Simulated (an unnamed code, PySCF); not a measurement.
BeF, SMILES [F][Be+], charge +1. Atoms are numbered in the order given.

```xyz
2

Be     0.0000     0.0000    -0.9115
F      0.0000     0.0000     0.4062
```
Charge +1, spin multiplicity 1.

The structure is a stationary point at PBE0-D3(BJ)/def2-TZVPD. The multiplicity is an assumed one; other spin states were not compared.

Two levels are set side by side: PBE-D3(BJ)/def2-TZVPD (unnamed code) and PBE0-D3(BJ)/def2-TZVPD (unnamed code). Each level has its own optimised geometry; the coordinates shown are those of the second. Frequencies come from the Hessian of PySCF at each geometry. Differences are taken from unrounded values.

```csv
quantity,PBE0-D3(BJ),PBE-D3(BJ),PBE-D3(BJ) minus PBE0-D3(BJ)
bond Be1–F2 (Å),1.318,1.330,0.012
highest harmonic wavenumber (cm⁻¹),1431,1381,-51
mean harmonic wavenumber (cm⁻¹),1431,1381,-51
zero-point energy (kcal/mol),2.05,1.97,-0.07
```
